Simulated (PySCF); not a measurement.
Gas-phase reaction: AlI3 + 2 AlH ⇌ 3 AlI + H2

Method: PySCF energies plus ideal-gas RRHO corrections (1 bar). 'Table' is the NASA 1993 thermochemical table (part measured, part estimated). After a fit of one offset per element over all species, the range-separated, M06-2X, PBE0/def2-QZVP and CCSD(T)/def2-TZVPP enthalpies, where run, lie to one side of the table for AlH (-36 kJ/mol): a fault of the table's entry, another state or a shared error of the levels is possible; this was not checked at source. † marks an energy on the PBE0/def2-TZVP geometry and frequencies. CCSD(T) freezes the core. All species are closed-shell singlets. B3LYP is the form with VWN-RPA correlation. I: scalar-relativistic def2 core potential, no spin-orbit coupling. For this reaction the table lies outside the span of B3LYP, CCSD(T), M06-2X, MP2, PBE0, r2SCAN, ωB97M-V, ωB97X-V in their largest bases here; which side is off was not settled. CCSD(T) isn't extrapolated to the basis-set limit; its ΔH°(298 K) is -63.4 kJ in def2-SVP and -56.1 kJ in def2-TZVPP. The harmonic model lacks anharmonicity and excited electronic states, which grow with temperature; levels with a mode under 35 cm⁻¹ are left out. Soft modes under 120 cm⁻¹ make the harmonic entropy rough for AlI3. The table's entry may be an old estimate for AlI3, AlH, AlI (not checked at source).

ΔH° and ΔS° at 298 K: table -122 kJ, 125 J/K; B3LYP/def2-TZVP† -89 kJ, 124 J/K; BLYP/def2-TZVP† -108 kJ, 124 J/K; CCSD(T)/def2-SVP† -63 kJ, 124 J/K.

Q: With the heat capacities included, give log10 K at 600, 1000, 1200, 1400, 2500 K for each.

A: 
| T (K) | table | B3LYP/def2-TZVP† | BLYP/def2-TZVP† | CCSD(T)/def2-SVP† |
|---|---|---|---|---|
| 600 | 17.1 | 14.3 | 15.9 | 12.0 |
| 1000 | 12.8 | 11.1 | 12.1 | 9.8 |
| 1200 | 11.7 | 10.3 | 11.1 | 9.2 |
| 1400 | 10.9 | 9.7 | 10.4 | 8.7 |
| 2500 | 8.8 | 8.0 | 8.4 | 7.5 |
Ten kJ in ΔG° is worth 0.87 decades in K at 600 K and 0.21 at 2500 K. Holding ΔH° and ΔS° at their 298 K values would give 9.1 (table), 8.4 (B3LYP/def2-TZVP†), 8.8 (BLYP/def2-TZVP†) at 2500 K.
